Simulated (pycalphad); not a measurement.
An equivalent pycalphad script:

```python
from pycalphad import Database, equilibrium, calculate, variables as v
import numpy as np
db = Database('COST507.tdb')
comps = ['AL', 'MG', 'FE', 'VA']
phases = ['AL13FE4', 'AL2FE', 'AL5FE2', 'AL5FE4', 'ALMG_BETA', 'ALMG_EPS', 'ALMG_GAMMA', 'BCC_B2', 'FCC_A1', 'HCP_A3', 'LIQUID']
eq = equilibrium(db, comps, phases, {v.X('MG'): 0.0023, v.X('FE'): 0.0498, v.T: np.arange(1650, 349, -50), v.P: 101325, v.N: 1}, output=['HM', 'SM'])
```

Computed with pycalphad from the COST 507 light-alloy database (1999), at 1 atm. No gas phase is included, though pure Mg would boil below 1650 K. The database dates from 1999; later assessments differ in places, in temperatures and in the compounds included. The system is extrapolated from its subsystems; higher-order compounds may be missing. Phase fractions are per mole of atoms. Diffusion is slow at the low end, where real alloys seldom reach equilibrium.

Results at three of the temperatures:

```
T = 1650.00 K, P = 101325 Pa, N = 1 mol of atoms
G = -101402 J/mol, H = 47686 J/mol, S = 90.36 J/(mol K)  (SER reference)
chemical potentials (J/mol): Al -96995, Mg -179347, Fe -181686
phase             fraction      x(Al)      x(Mg)      x(Fe)
LIQUID              1.0000     0.9479     0.0023     0.0498
```

```
T = 1300.00 K, P = 101325 Pa, N = 1 mol of atoms
G = -71066 J/mol, H = 36448 J/mol, S = 82.70 J/(mol K)  (SER reference)
chemical potentials (J/mol): Al -66810, Mg -131854, Fe -149263
phase             fraction      x(Al)      x(Mg)      x(Fe)
LIQUID              1.0000     0.9479     0.0023     0.0498
```

```
T = 1050.00 K, P = 101325 Pa, N = 1 mol of atoms
G = -51349 J/mol, H = 26048 J/mol, S = 73.71 J/(mol K)  (SER reference)
chemical potentials (J/mol): Al -46683, Mg -102002, Fe -137828
phase             fraction      x(Al)      x(Mg)      x(Fe)
LIQUID              0.8810     0.9731     0.0026     0.0243
AL13FE4             0.1190     0.7614       none     0.2386
```

Changes of the phase set, refined by bisection:

```
T (K)                phases above               phases below
------  -------------------------  -------------------------
1163.3                     LIQUID           AL13FE4 + LIQUID
926.0            AL13FE4 + LIQUID  AL13FE4 + FCC_A1 + LIQUID
923.9   AL13FE4 + FCC_A1 + LIQUID           AL13FE4 + FCC_A1
```

Database names, with the compositions (at.%) that they take in these runs: AL13FE4: Al 76 Fe 24. FCC_A1 is fcc. An entry "none" or "no" means that the model of the phase leaves that element out.
